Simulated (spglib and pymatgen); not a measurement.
Simulated powder pattern, Co Kα, λ = 1.79026 Å (kinematic, ideal powder, no thermal factors, no anomalous dispersion; the 14 strongest lines at most, above 1 %, up to 2θ = 90°):

| 2θ (°) | I/Imax (%) |
|---|---|
| 23.80 | 4.9 |
| 28.07 | 2.0 |
| 32.53 | 24 |
| 35.23 | 26 |
| 37.12 | 100 |
| 48.70 | 16 |
| 58.04 | 19 |
| 64.47 | 20 |
| 68.13 | 2.9 |
| 69.75 | 22 |
| 70.93 | 16 |
| 74.49 | 3.0 |
| 79.09 | 3.9 |
| 83.65 | 3.4 |

Problem. To which candidate does the pattern belong?
A. Y5Si4, Pnma (No. 62), a = 7.4574 Å, b = 14.6334 Å, c = 7.6908 Å, α = β = γ = 90.00°
B. PrY3, P6₃/mmc (No. 194), a = b = 7.3808 Å, c = 5.9162 Å, α = β = 90.00°, γ = 120.00°
C. Tb3Pr, P-6m2 (No. 187), a = b = 3.6739 Å, c = 11.5923 Å, α = β = 90.00°, γ = 120.00°
D. YZn2, Fd-3m, origin choice 1 (No. 227), a = b = c = 7.6738 Å, α = β = γ = 90.00°

Solution. B, PrY3, P6₃/mmc (No. 194), a = b = 7.3808 Å, c = 5.9162 Å, α = β = 90.00°, γ = 120.00°

Other candidates: YZn2, DFT-relaxed, Materials Project mp-1072382; Tb3Pr, DFT-relaxed, Materials Project mp-1217621; Y5Si4, DFT-relaxed, Materials Project mp-1199890.

Coordinates from mp-1186784 of the Materials Project (computed, not measured). (spglib and pymatgen; tolerance 0.01 Å.)
